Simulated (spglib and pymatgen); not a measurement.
# K$_{2}$Zn(GeO$_{3}$)$_{2}$: a form to analyse

Space group C222₁ (No. 20); a = 6.5107 Å, b = 9.9060 Å, c = 11.0650 Å, α = β = γ = 90.00°

```json
[
 {"atom": "K", "site": "8c", "symmetry": "1", "x": "0.1070", "y": "0.6767", "z": "0.0730"},
 {"atom": "Zn", "site": "4b", "symmetry": ".2.", "x": "0.0000", "y": "0.3088", "z": "0.2500"},
 {"atom": "Ge", "site": "8c", "symmetry": "1", "x": "0.1561", "y": "0.0181", "z": "0.1377"},
 {"atom": "O", "site": "8c", "symmetry": "1", "x": "0.2041", "y": "0.1885", "z": "0.1677"},
 {"atom": "O", "site": "8c", "symmetry": "1", "x": "0.1231", "y": "0.4183", "z": "0.3802"},
 {"atom": "O", "site": "4a", "symmetry": "2..", "x": "0.0030", "y": "0.0000", "z": "0.0000"},
 {"atom": "O", "site": "4b", "symmetry": ".2.", "x": "0.0000", "y": "0.0621", "z": "0.7500"}
]
```

Question: Treat the ions as point charges K +1, Zn +2, Ge +4, O -2: what are the Madelung potentials and the lattice sum per formula unit?

Answer: Ewald energy -359.22 eV per K2Zn(GeO3)2 (-34659 kJ/mol). Potentials: K (8c) -10.23 V, Zn (4b) -24.87 V, Ge (8c) -42.64 V, O (8c at 0.204, 0.188, 0.168) 24.46 V, O (8c at 0.123, 0.418, 0.380) 24.45 V, O (4a) 27.69 V, O (4b) 28.05 V (zero of potential: the cell average). This is the point-charge term alone, without repulsion, polarisation or covalency.

The structure is the DFT-relaxed one (GGA, GGA+U or r2SCAN) of Materials Project entry mp-560398. (spglib and pymatgen; tolerance 0.01 Å.)
